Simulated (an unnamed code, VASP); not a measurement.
## Cross-check of CdS (Greenockite) between VASP and the unnamed code

One calculation is typed for both programs; each brings its own data sets and cutoff. How far apart do they land?

Calculated with the unnamed code; plane waves, with VASP 6.6.1 beside it; elastic constants at LDA and relaxation of cell and atoms at r2SCAN.

### Step 1. Set-up

It takes space group P6_3mc (No. 186, hexagonal). Conventional cell: a = 4.084 Å, b = 4.084 Å, c = 6.657 Å, α = 90.00°, β = 90.00°, γ = 120.00°. Cd has 4 S at 2.50 Å nearest. Nearest to S lie 4 Cd at 2.50 Å. Farther neighbours and most contacts between anions are not listed.

As a file:

```
Cd S
1.0
     4.08412    0.00000    0.00000
    -2.04206    3.53695    0.00000
     0.00000    0.00000    6.65652
Cd S
2 2
Direct
  0.33333 0.66667 0.49953
  0.66667 0.33333 0.99953
  0.33333 0.66667 0.87547
  0.66667 0.33333 0.37547
```

### Step 2. VASP: elastic constants, LDA

Elastic constants are differences of stresses under small strains, so they test the stress and the mesh.

Lines of VASP's logs that name or quote its potential files are left out.

Contents of INCAR:

```
SYSTEM = CdS
PREC = Accurate
ENCUT = 700
EDIFF = 1E-08
NELM = 100
ISMEAR = 0
SIGMA = 0.03
LREAL = .FALSE.
ALGO = Normal
GGA = CA
NBANDS = 24
LORBIT = 11
LWAVE = .FALSE.
LCHARG = .FALSE.
KPAR = 8
IBRION = 6
NFREE = 2
POTIM = 0.015
ISIF = 3
NSW = 1
```

Contents of POSCAR:

```
CdS
1.0
    4.0841231127      0.0000000000      0.0000000000
   -2.0420615563      3.5369543677      0.0000000000
    0.0000000000      0.0000000000      6.6565180653
Cd S
2 2
Direct
    0.3333333333      0.6666666667      0.4995305207
    0.6666666667      0.3333333333      0.9995305207
    0.3333333333      0.6666666667      0.8754694793
    0.6666666667      0.3333333333      0.3754694793
```

Contents of KPOINTS:

```
Automatic mesh
0
Gamma
9 9 4
0 0 0
```

Potentials, in the order of the species: Cd and S (LDA family, release 64).

Launch:

```
mpirun -np 8 vasp_std
```

Numbers of over 12 decimals in the logs are rounded to 6 here.

The program printed:

```text
[banner, memory and clock lines left out]
running    8 mpi-ranks, on    1 nodes
 distrk:  each k-point on    1 cores,    8 groups
 distr:  one band on    1 cores,    1 groups

 POSCAR found type information on POSCAR CdS
 POSCAR found :  2 types and       4 ions
|                                                                             |
|           W    W    AA    RRRRR   N    N  II  N    N   GGGG   !!!           |
|           W    W   A  A   R    R  NN   N  II  NN   N  G    G  !!!           |
|           W    W  A    A  R    R  N N  N  II  N N  N  G       !!!           |
|           W WW W  AAAAAA  RRRRR   N  N N  II  N  N N  G  GGG   !            |
|           WW  WW  A    A  R   R   N   NN  II  N   NN  G    G                |
|           W    W  A    A  R    R  N    N  II  N    N   GGGG   !!!           |
|                                                                             |
|     For optimal performance we recommend to set                             |
|       NCORE = 2 up to number-of-cores-per-socket                            |
|     NCORE specifies how many cores store one orbital (NPAR=cpu/NCORE).      |
|     This setting can greatly improve the performance of VASP for DFT.       |
|     The default, NCORE=1 might be grossly inefficient on modern             |
|     multi-core architectures or massively parallel machines. Do your        |
|     Unfortunately you need to use the default for GW and RPA                |
|     calculations (for HF NCORE is supported but not extensively tested      |
|     yet).                                                                   |
|                                                                             |

 LDA part: xc-table for (Slater(with rela. corr.)+CA(PZ))
 , standard interpolation
 POSCAR, INCAR and KPOINTS ok, starting setup
 FFT: planning ... GRIDC
 FFT: planning ... GRID_SOFT
 FFT: planning ... GRID
 WAVECAR not read
 entering main loop
       N       E                     dE             d eps       ncg     rms          rms(c)
DAV:   1     0.293364238588E+03    0.29336E+03   -0.20737E+04  1728   0.175E+03
DAV:   2     0.424232598904E+00   -0.29294E+03   -0.28296E+03  1936   0.383E+02
DAV:   3    -0.156731382472E+02   -0.16097E+02   -0.16019E+02  2136   0.891E+01
DAV:   4    -0.158440862514E+02   -0.17095E+00   -0.17084E+00  2008   0.905E+00
DAV:   5    -0.158468399649E+02   -0.27537E-02   -0.27536E-02  2200   0.109E+00    0.122E+01
DAV:   6    -0.148672263859E+02    0.97961E+00   -0.20612E+00  2344   0.160E+01    0.934E+00
DAV:   7    -0.148352068702E+02    0.32020E-01   -0.75982E-01  1976   0.498E+00    0.365E+00
DAV:   8    -0.148211638372E+02    0.14043E-01   -0.12991E-01  2072   0.368E+00    0.567E-01
DAV:   9    -0.148193922854E+02    0.17716E-02   -0.20653E-02  2160   0.191E+00    0.162E-01
DAV:  10    -0.148191082467E+02    0.28404E-03   -0.12724E-03  2208   0.417E-01    0.788E-02
DAV:  11    -0.148191201692E+02   -0.11922E-04   -0.11904E-04  2128   0.709E-02    0.944E-02
DAV:  12    -0.148191462089E+02   -0.26040E-04   -0.71206E-05  2000   0.418E-02    0.151E-01
DAV:  13    -0.148192013718E+02   -0.55163E-04   -0.61148E-05  1960   0.512E-02    0.252E-01
DAV:  14    -0.148192567444E+02   -0.55373E-04   -0.27807E-05  1936   0.243E-02    0.297E-01
DAV:  15    -0.148192895258E+02   -0.32781E-04   -0.69360E-06  2064   0.123E-02    0.333E-01
DAV:  16    -0.148192677136E+02    0.21812E-04   -0.26533E-06  1792   0.765E-03    0.312E-01
DAV:  17    -0.148192474096E+02    0.20304E-04   -0.29316E-06  1912   0.750E-03    0.288E-01
DAV:  18    -0.148191505258E+02    0.96884E-04   -0.11791E-04  1752   0.465E-02    0.121E-01
DAV:  19    -0.148191325898E+02    0.17936E-04   -0.30748E-05  2088   0.247E-02    0.433E-02
DAV:  20    -0.148191297928E+02    0.27969E-05   -0.36824E-06  1872   0.849E-03    0.146E-02
DAV:  21    -0.148191293028E+02    0.49000E-06   -0.85226E-07  2128   0.412E-03    0.467E-03
DAV:  22    -0.148191292379E+02    0.64940E-07   -0.14206E-07  1936   0.282E-03    0.183E-03
DAV:  23    -0.148191292345E+02    0.34183E-08   -0.18889E-08  1408   0.858E-04
   1 F= -.14819129E+02 E0= -.14819129E+02  d E =-.416780E-19
[... from here on, the cycles between the ionic steps are left out ...]
  14 F= -.14818504E+02 E0= -.14818504E+02  d E =-.113939E-19
  15 F= -.14818504E+02 E0= -.14818504E+02  d E =-.113755E-19
  16 F= -.14818267E+02 E0= -.14818267E+02  d E =-.103587E-19
  17 F= -.14818392E+02 E0= -.14818392E+02  d E =-.499583E-18
  18 F= -.14818433E+02 E0= -.14818433E+02  d E =-.865384E-11
  19 F= -.14818433E+02 E0= -.14818433E+02  d E =-.866089E-11
  20 F= -.14818281E+02 E0= -.14818281E+02  d E =-.429890E-18
 Finite differences progress:
  Degree of freedom:  10/ 10
  Displacement:        1/  2
  Total:              19/ 20
 bond charge predicted
       N       E                     dE             d eps       ncg     rms          rms(c)
DAV:   1    -0.148156484007E+02    0.26324E-02   -0.86539E-01  2064   0.372E+00    0.457E-01
DAV:   2    -0.148182813750E+02   -0.26330E-02   -0.30377E-02  2520   0.103E+00    0.173E-01
DAV:   3    -0.148181775599E+02    0.10382E-03   -0.34811E-04  2336   0.138E-01    0.112E-01
DAV:   4    -0.148181555872E+02    0.21973E-04   -0.21760E-04  2496   0.761E-02    0.201E-02
DAV:   5    -0.148181526354E+02    0.29519E-05   -0.49046E-05  2176   0.390E-02    0.195E-02
DAV:   6    -0.148181526726E+02   -0.37238E-07   -0.20186E-06  2512   0.112E-02    0.111E-02
DAV:   7    -0.148181525722E+02    0.10043E-06   -0.25390E-07  2624   0.341E-03    0.461E-03
DAV:   8    -0.148181525623E+02    0.98912E-08   -0.14068E-07  2432   0.192E-03    0.777E-04
DAV:   9    -0.148181525588E+02    0.34770E-08   -0.20614E-08  2160   0.941E-04
  21 F= -.14818153E+02 E0= -.14818153E+02  d E =-.907645E-20
 Finite differences progress:
  Degree of freedom:  10/ 10
  Displacement:        2/  2
  Total:              20/ 20
```

OUTCAR, selected parts (step 2):

```text
ion  position               nearest neighbor table
   1  0.333  0.667  0.500-   4 2.50   4 2.50   4 2.50   3 2.50
   2  0.667  0.333  1.000-   3 2.50   3 2.50   3 2.50   4 2.50
   3  0.333  0.667  0.875-   2 2.50   2 2.50   2 2.50   1 2.50
   4  0.667  0.333  0.375-   1 2.50   1 2.50   1 2.50   2 2.50

  LATTYP: Found a hexagonal cell.
 ALAT       =     4.0841231127
 C/A-ratio  =     1.6298524510

 Subroutine GETGRP returns: Found 12 space group operations
 (whereof  6 operations were pure point group operations)

The static configuration has the point symmetry C_3v.
 The point group associated with its full space group is C_6v.

 Found     36 irreducible k-points:

   k-points           NKPTS =     36   k-points in BZ     NKDIM =     36   number of bands    NBANDS=     24

   dimension x,y,z NGX =    36 NGY =   36 NGZ =   60
   dimension x,y,z NGXF=    72 NGYF=   72 NGZF=  120

   ENCUT  =  700.0 eV  51.45 Ry    7.17 a.u.   8.81  8.81 14.36*2*pi/ulx,y,z

   NELECT =      36.0000    total number of electrons

 k-points in reciprocal lattice and weights: Automatic mesh
   0.00000000  0.00000000  0.00000000       0.003
   0.11111111 -0.00000000  0.00000000       0.019
   0.22222222 -0.00000000  0.00000000       0.019
   0.33333333 -0.00000000  0.00000000       0.019
   0.44444444 -0.00000000  0.00000000       0.019
   0.11111111  0.11111111  0.00000000       0.019
   0.22222222  0.11111111  0.00000000       0.037
   0.33333333  0.11111111  0.00000000       0.037
   0.44444444  0.11111111  0.00000000       0.019
[...]
0.33333333  0.22222222  0.50000000       0.037
   0.33333333  0.33333333  0.50000000       0.006

 average (electrostatic) potential at core
       1 -39.9106       2 -39.9087       3 -89.6304       4 -89.6320

 E-fermi :   1.5918

 k-point     1 :       0.0000    0.0000    0.0000
  band No.  band energies     occupation
    ...
     14       0.5779      2.00000
     15       0.5779      2.00000
     16       1.3465      2.00000
     17       1.4093      2.00000
     18       1.4093      2.00000
     19       2.4448      0.00000
     20       4.0448      0.00000
     21       7.6992      0.00000
     22       7.6992      0.00000
     23       7.9826      0.00000
    ...

 k-point     2 :       0.1111   -0.0000    0.0000
  band No.  band energies     occupation
    ...
     14       0.0313      2.00000
     15       0.4104      2.00000
     16       0.6508      2.00000
     17       1.2491      2.00000
     18       1.3148      2.00000
     19       3.1678      0.00000
     20       4.5537      0.00000
     21       7.2570      0.00000
     22       7.8940      0.00000
     23       8.1703      0.00000
    ...

 k-point     3 :       0.2222   -0.0000    0.0000
  band No.  band energies     occupation
    ...
     14      -0.9992      2.00000
     15      -0.4042      2.00000
     16       0.0272      2.00000
     17       0.9501      2.00000
     18       1.0711      2.00000
     19       4.0905      0.00000
     20       5.2299      0.00000
     21       6.7647      0.00000
     22       7.7607      0.00000
     23       8.2362      0.00000
    ...

  Total       -0.0605183     -0.0605183      0.1454080     -0.0000000      0.0000000      0.0000000
  in kB       -1.0083746     -1.0083746      2.4228324     -0.0000000      0.0000000      0.0000000
  external PRESSURE =       0.1353611 kB  Pullay stress =       0.0000000 kB

  energy-cutoff  :      700.00
  volume of cell :       96.16
      direct lattice vectors                 reciprocal lattice vectors
     4.084123113  0.000000000  0.000000000     0.244850601  0.141364561  0.000000000
    -2.042061556  3.536954368  0.000000000     0.000000000  0.282729121  0.000000000
     0.000000000  0.000000000  6.656518065     0.000000000  0.000000000  0.150228692

 POSITION                                       TOTAL-FORCE (eV/Angst)
 -----------------------------------------------------------------------------------
     -0.00000      2.35797      3.32513         0.000000     -0.000000     -0.067600
      2.04206      1.17898      6.65339         0.000000     -0.000000     -0.022262
     -0.00000      2.35797      5.81258        -0.000000      0.000000      0.127871
      2.04206      1.17898      2.49932         0.000000      0.000000     -0.038010
 -----------------------------------------------------------------------------------
    total drift:                               -0.000000     -0.000000      0.000449

  FREE ENERGIE OF THE ION-ELECTRON SYSTEM (eV)
  ---------------------------------------------------
  free  energy   TOTEN  =       -14.8181525588 eV

  energy  without entropy=      -14.8181525588  energy(sigma->0) =      -14.81815256

  SYMMETRIZED ELASTIC MODULI (kBar)
 Direction    XX          YY          ZZ          XY          YZ          ZX
 --------------------------------------------------------------------------------
 XX        1320.7203    430.8699    282.0561      0.0000      0.0000      0.0000
 YY         430.8699   1320.7203    282.0561      0.0000      0.0000      0.0000
 ZZ         282.0561    282.0561   1484.0866      0.0000      0.0000      0.0000
 XY           0.0000      0.0000      0.0000    444.9252     -0.0000      0.0000
 YZ          -0.0000      0.0000      0.0000     -0.0000    270.1131      0.0000
 ZX           0.0000     -0.0000      0.0000      0.0000      0.0000    270.1131
 --------------------------------------------------------------------------------

 Eigenvectors and eigenvalues of the dynamical matrix
 ----------------------------------------------------

   1 f  =    9.209295 THz    57.863706 2PiTHz  307.189009 cm-1    38.086566 meV
             X         Y         Z           dx          dy          dz
     -0.000000  2.357970  3.325134     0.000000   -0.000000    0.123988
      2.042062  1.178985  6.653393    -0.000000    0.000000   -0.123988
     -0.000000  2.357970  5.827578     0.000000   -0.000000   -0.696152
      2.042062  1.178985  2.499319    -0.000000    0.000000    0.696152

   2 f  =    7.840567 THz    49.263735 2PiTHz  261.533161 cm-1    32.425965 meV
             X         Y         Z           dx          dy          dz
     -0.000000  2.357970  3.325134    -0.282908   -0.079969   -0.000000
      2.042062  1.178985  6.653393     0.282908    0.079969   -0.000000
     -0.000000  2.357970  5.827578    -0.618844   -0.174927    0.000000
      2.042062  1.178985  2.499319     0.618844    0.174927    0.000000

   3 f  =    7.840567 THz    49.263735 2PiTHz  261.533161 cm-1    32.425965 meV
             X         Y         Z           dx          dy          dz
     -0.000000  2.357970  3.325134     0.079969   -0.282908   -0.000000
      2.042062  1.178985  6.653393    -0.079969    0.282908    0.000000
     -0.000000  2.357970  5.827578     0.174927   -0.618844   -0.000000
      2.042062  1.178985  2.499319    -0.174927    0.618844   -0.000000

   4 f  =    7.451513 THz    46.819236 2PiTHz  248.555716 cm-1    30.816967 meV
             X         Y         Z           dx          dy          dz
     -0.000000  2.357970  3.325134     0.320454    0.090585    0.000000
      2.042062  1.178985  6.653393     0.320454    0.090585    0.000000
     -0.000000  2.357970  5.827578    -0.600260   -0.169679   -0.000000
      2.042062  1.178985  2.499319    -0.600260   -0.169679   -0.000000

   5 f  =    7.451513 THz    46.819236 2PiTHz  248.555716 cm-1    30.816967 meV
             X         Y         Z           dx          dy          dz
     -0.000000  2.357970  3.325134     0.090585   -0.320454   -0.000000
      2.042062  1.178985  6.653393     0.090585   -0.320454    0.000000
     -0.000000  2.357970  5.827578    -0.169679    0.600260   -0.000000
      2.042062  1.178985  2.499319    -0.169679    0.600260   -0.000000

   6 f  =    7.257685 THz    45.601382 2PiTHz  242.090324 cm-1    30.015361 meV
             X         Y         Z           dx          dy          dz
     -0.000000  2.357970  3.325134    -0.000000    0.000000    0.333469
      2.042062  1.178985  6.653393    -0.000000    0.000000    0.333469
     -0.000000  2.357970  5.827578     0.000000   -0.000000   -0.623537
      2.042062  1.178985  2.499319     0.000000   -0.000000   -0.623537

   7 f  =    4.124869 THz    25.917316 2PiTHz  137.590815 cm-1    17.059079 meV
             X         Y         Z           dx          dy          dz
     -0.000000  2.357970  3.325134     0.000000    0.000000    0.696152
      2.042062  1.178985  6.653393    -0.000000    0.000000   -0.696152
     -0.000000  2.357970  5.827578     0.000000    0.000000    0.123988
      2.042062  1.178985  2.499319     0.000000   -0.000000   -0.123988

   8 f  =    1.243597 THz     7.813749 2PiTHz   41.481922 cm-1     5.143101 meV
             X         Y         Z           dx          dy          dz
     -0.000000  2.357970  3.325134     0.618852    0.174901   -0.000000
      2.042062  1.178985  6.653393    -0.618852   -0.174901   -0.000000
     -0.000000  2.357970  5.827578    -0.282911   -0.079957   -0.000000
      2.042062  1.178985  2.499319     0.282911    0.079957   -0.000000

   9 f  =    1.243597 THz     7.813749 2PiTHz   41.481922 cm-1     5.143101 meV
             X         Y         Z           dx          dy          dz
     -0.000000  2.357970  3.325134    -0.174901    0.618852   -0.000000
      2.042062  1.178985  6.653393     0.174901   -0.618852   -0.000000
     -0.000000  2.357970  5.827578     0.079957   -0.282911   -0.000000
      2.042062  1.178985  2.499319    -0.079957    0.282911   -0.000000

  10 f/i=    0.001365 THz     0.008576 2PiTHz    0.045527 cm-1     0.005645 meV
             X         Y         Z           dx          dy          dz
     -0.000000  2.357970  3.325134    -0.610720    0.126981    0.000000
      2.042062  1.178985  6.653393    -0.610720    0.126981    0.000000
     -0.000000  2.357970  5.827578    -0.326039    0.067790    0.000000
      2.042062  1.178985  2.499319    -0.326039    0.067790    0.000000

  11 f/i=    0.001365 THz     0.008576 2PiTHz    0.045527 cm-1     0.005645 meV
             X         Y         Z           dx          dy          dz
     -0.000000  2.357970  3.325134     0.126981    0.610720   -0.000000
      2.042062  1.178985  6.653393     0.126981    0.610720   -0.000000
     -0.000000  2.357970  5.827578     0.067790    0.326039   -0.000000
      2.042062  1.178985  2.499319     0.067790    0.326039   -0.000000

  12 f/i=    0.003999 THz     0.025127 2PiTHz    0.133396 cm-1     0.016539 meV
             X         Y         Z           dx          dy          dz
     -0.000000  2.357970  3.325134     0.000000    0.000000    0.623537
      2.042062  1.178985  6.653393     0.000000    0.000000    0.623537
     -0.000000  2.357970  5.827578     0.000000    0.000000    0.333469
      2.042062  1.178985  2.499319     0.000000    0.000000    0.333469

 ELASTIC MODULI CONTR FROM IONIC RELAXATION (kBar)
 Direction    XX          YY          ZZ          XY          YZ          ZX
 --------------------------------------------------------------------------------
 XX        -385.1984    152.2596    225.2154     -0.0000     -0.0000     -0.0000
 YY         152.2596   -385.1984    225.2154     -0.0000      0.0000      0.0000
 ZZ         225.2154    225.2154   -435.4961      0.0000     -0.0000      0.0000
 XY          -0.0000     -0.0000      0.0000   -268.7290      0.0000     -0.0000
 YZ           0.0000     -0.0000     -0.0000      0.0000   -113.0339     -0.0000
 ZX          -0.0000     -0.0000      0.0000     -0.0000     -0.0000   -113.0340
 --------------------------------------------------------------------------------

 TOTAL ELASTIC MODULI (kBar)
 Direction    XX          YY          ZZ          XY          YZ          ZX
 --------------------------------------------------------------------------------
 XX         935.5218    583.1296    507.2715      0.0000     -0.0000     -0.0000
 YY         583.1296    935.5218    507.2715      0.0000      0.0000      0.0000
 ZZ         507.2715    507.2715   1048.5905      0.0000     -0.0000      0.0000
 XY           0.0000      0.0000      0.0000    176.1961      0.0000     -0.0000
 YZ           0.0000     -0.0000     -0.0000      0.0000    157.0792      0.0000
 ZX          -0.0000     -0.0000      0.0000     -0.0000      0.0000    157.0791
 --------------------------------------------------------------------------------

 total charge
# of ion       s       p       d       tot
------------------------------------------
    1        0.446   0.353   9.557  10.356
    2        0.446   0.353   9.557  10.356
    3        1.322   2.391   0.000   3.713
    4        1.322   2.391   0.000   3.713
--------------------------------------------------
tot          3.537   5.488  19.113  28.137

[... 2 further parts left out ...]
```

The last energy, forces, stress and levels in OUTCAR belong to the last displaced cell, not to the cell of POSCAR.

(Continued in part 2 of 2.)

[Lines on the potential files, build, host, timing and source positions are cut from VASP's logs without a mark.]

[Logs are printed without paths, hosts, clocks, repeated set-up lines and the standing remarks that a program may print on its own settings, such as how far it seeks lower states.]

[Hosts, paths, dates, database ids (printed as entryN), source tags and the programs' standing remarks are cut or masked in the printed files.]
